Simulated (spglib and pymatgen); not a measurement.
BaGe3 structure problem

BaGe3: tetragonal, a = 7.9254 Å, b = 7.9254 Å, c = 12.9323 Å, α = 90.00°, β = 90.00°, γ = 90.00°.

Task: Compute d for (0 -1 1) and (-1 -2 3) and their interplanar angle.

Result: d(0 -1 1) = 6.757 Å, d(-1 -2 3) = 2.738 Å, angle between normals 22.9°; both lie in the zone [-1 -1 -1].

Task: Give the spacings of the planes (212) and (-1 3 1) and the angle between them.

Result: d(212) = 3.108 Å, d(-1 3 1) = 2.460 Å, angle between normals 77.7°; both lie in the zone [-5 -4 7].

Task: Give the spacings of the planes (3 -2 -1) and (-2 2 1) and the angle between them.

Result: d(3 -2 -1) = 2.167 Å, d(-2 2 1) = 2.739 Å, angle between normals 168.6°; both lie in the zone [0 -1 2].

The structure is the DFT-relaxed one (GGA, GGA+U or r2SCAN) of Materials Project entry mp-1105500. (spglib and pymatgen; tolerance 0.01 Å.)
